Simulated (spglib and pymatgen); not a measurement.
Simulated powder pattern, Cu Kα, λ = 1.54184 Å (kinematic, ideal powder, no thermal factors, no anomalous dispersion; the 14 strongest lines at most, above 1 %, up to 2θ = 90°):

```tsv
2θ (°)	I/Imax (%)
23.95	11
32.22	100
33.04	30
34.02	68
35.17	23
43.20	11
46.05	22
49.02	33
56.93	8.8
57.84	18
59.64	11
60.13	19
61.50	9.3
63.47	20
```

Task: Pick the candidate that matches the pattern.
(A) ScBiO3, Cc (No. 9), a = 9.9810 Å, b = 5.8942 Å, c = 10.1495 Å, α = γ = 90.00°, β = 108.92°
(B) ScMnO3, P6₃cm (No. 185), a = b = 5.8575 Å, c = 11.1823 Å, α = β = 90.00°, γ = 120.00°
(C) YScO3, Pnma (No. 62), a = 5.7622 Å, b = 7.9959 Å, c = 5.4684 Å, α = β = γ = 90.00°
(D) ScMnO3, P2₁/c (No. 14), a = 5.1167 Å, b = 5.4225 Å, c = 9.0992 Å, α = γ = 90.00°, β = 119.96°

Result: D, ScMnO3, P2₁/c (No. 14), a = 5.1167 Å, b = 5.4225 Å, c = 9.0992 Å, α = γ = 90.00°, β = 119.96°

Other candidates: ScBiO3, DFT-relaxed, Materials Project mp-555313; ScMnO3, DFT-relaxed, Materials Project mp-18954; YScO3, DFT-relaxed, Materials Project mp-755165.

Structure: Materials Project mp-1105811, relaxed with DFT. (spglib and pymatgen; tolerance 0.01 Å.)
